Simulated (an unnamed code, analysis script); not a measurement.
Entries from a set of simulations; values are calculated unless marked as measured.

**MnSi: how near to magnetism**

It takes space group P2_13 (No. 198, cubic). Conventional cell: a = 4.548 Å, b = 4.548 Å, c = 4.548 Å, α = 90.00°, β = 90.00°, γ = 90.00°. Nearest to Mn lie 7 Si at 2.30 to 2.53 Å. Nearest to Si lie 7 Mn at 2.30 to 2.53 Å. Farther neighbours are not listed.

```xyz
8
Lattice="4.5480 0.0000 0.0000 0.0000 4.5480 0.0000 0.0000 0.0000 4.5480" Properties=species:S:1:pos:R:3 pbc="T T T"
Mn    0.6276    0.6276    0.6276
Mn    1.6464    3.9204    2.9016
Mn    2.9016    1.6464    3.9204
Mn    3.9204    2.9016    1.6464
Si    3.8476    3.8476    3.8476
Si    2.9744    0.7004    1.5736
Si    1.5736    2.9744    0.7004
Si    0.7004    1.5736    2.9744
```

- method: PBE, PAW set soft_2; collinear runs at fixed total moment and in a field on the spins (and 5 further levels or steps)
- program: the unnamed code and analysis script 1
- settings of one run: cutoff 420 eV, 9×9×9 k-mesh, Fermi-Dirac occupations, smearing width 0.05 eV
- notes: The database entry behind the starting cell differs from later determinations by our own check (0.1 to 0.3 % short, probably kX units). The program’s warnings: cancelled by the caller after 23 completed SCF iterations
.
- state of the free run: ferromagnetic
- net moment of the free run: 3.95 μB
- energy of the free run from the state without spin: -247 meV a cell
- lowest of the fixed moments tried: M = 4 μB, -246 meV
- dM/dB between 0 and 300 T: 0.136 μB a cell per 1000 T

At this level the system is magnetic: the free run keeps 1.00 μB on the largest site. No other order was typed. Among the fixed moments, E(M) falls 246 meV below the state without spin and is lowest near 4 μB on this grid.

Wall times in the study that this comes from, which may hold more runs than are used here (unnamed code, MnSi, 8 atoms, cutoff 420 eV), on shared hosts:

| run | level | k-mesh | hardware | runs | wall time |
| --- | --- | --- | --- | --- | --- |
| SCF | RPBE, spin-polarised | 9×9×9 | 4 threads of Arm Neoverse V2 | 1 | 39 s |
| SCF | PBE, spin-polarised | 8×8×8 | 1 thread of Arm Neoverse V2 | 1 | 73 s |
| SCF, from a saved state | PBE, spin-polarised | 9×9×9 | 4 threads of Arm Neoverse V2 | 1 | 8.3 s |
| SCF | PBE | 9×9×9 | 1 thread of Arm Neoverse V2 | 2 | 14 s each |
| SCF (stopped at its time limit) | PBE, spin-polarised | 9×9×9 | 1 thread of Arm Neoverse V2 | 2 | 5.1 to 5.2 min each |
| SCF | PBE, spin-polarised | 9×9×9 | 1 thread of Arm Neoverse V2 | 11 | 48 s to 2.8 min each |

Each time is that of one step. Some steps read the files of earlier runs, which need not all be listed here.

[Logs and program files are shortened in this print: banners, set-up blocks, solver, clock and traceback lines can be left out without a mark of their own.]

[Logs are printed without paths, hosts, clocks, repeated set-up lines and the standing remarks that a program may print on its own settings, such as how far it seeks lower states.]

[Hosts, paths, dates, database ids (printed as entryN), source tags and the programs' standing remarks are cut or masked in the printed files.]
